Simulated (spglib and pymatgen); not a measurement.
Hf6Fe16Si7 structure problem

Space group Fm-3m (No. 225); a = b = c = 11.5018 Å, α = β = γ = 90.00°

```tsv
atom	site	symmetry	x	y	z
Hf	24e	4m.m	0.0000	0.0000	0.3024
Fe	32f	.3m	0.1150	0.1150	0.1150
Fe	32f	.3m	0.3251	0.3251	0.3251
Si	24d	m.mm	0.0000	0.2500	0.2500
Si	4a	m-3m	0.0000	0.0000	0.0000
```

Primitive lattice vectors (Å):
```
0.0000  5.7509  5.7509
5.7509  0.0000  5.7509
5.7509  5.7509  0.0000
```

Q: Give the reciprocal lattice vectors (with 2π) and the volume of the Brillouin zone.

A: rows in 1/Å:
```
-0.5463   0.5463   0.5463
 0.5463  -0.5463   0.5463
 0.5463   0.5463  -0.5463
```

Zone volume 0.6521 Å⁻³.

Q: How many irreducible k-points remain of a Γ-centred 5×5×5 mesh, with time reversal?

A: 10 of 125.

Structure: Materials Project mp-640158, relaxed with DFT. By spglib and pymatgen, symprec 0.01 Å.
